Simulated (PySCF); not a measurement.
Gas-phase reaction: 3 SiCl2F2 + 2 Si2H5 ⇌ 2 SiH2Cl2 + 3 SiF2 + 2 SiH3Cl

Method: PySCF energies plus ideal-gas RRHO corrections (1 bar). † marks an energy on the PBE0/def2-TZVP geometry and frequencies; other levels use their own. CCSD(T) freezes the core. 6-31G* has spherical d functions here. Open shells (unrestricted): Si2H5 (multiplicity 2); the rest are closed-shell singlets. B3LYP is the form with VWN-RPA correlation. Si2H5: computed as isolated molecules; such fragments, hydroxides, amides, oligomers or adducts are transient or little studied in the gas. CCSD(T) isn't extrapolated to the basis-set limit.

```json
[
 {"level": "B3LYP/6-31G*", "ΔH°(298 K), kJ": "___"},
 {"level": "B3LYP/def2-TZVP†", "ΔH°(298 K), kJ": "96"},
 {"level": "CCSD(T)/def2-SVP†", "ΔH°(298 K), kJ": "140"},
 {"level": "M06-2X/def2-TZVP†", "ΔH°(298 K), kJ": "147"},
 {"level": "ωB97X-V/def2-TZVP†", "ΔH°(298 K), kJ": "___"}
]
```

Question: Fill in the missing entries.

Answer: 
- B3LYP/6-31G*, ΔH°(298 K), kJ: 132
- ωB97X-V/def2-TZVP†, ΔH°(298 K), kJ: 159
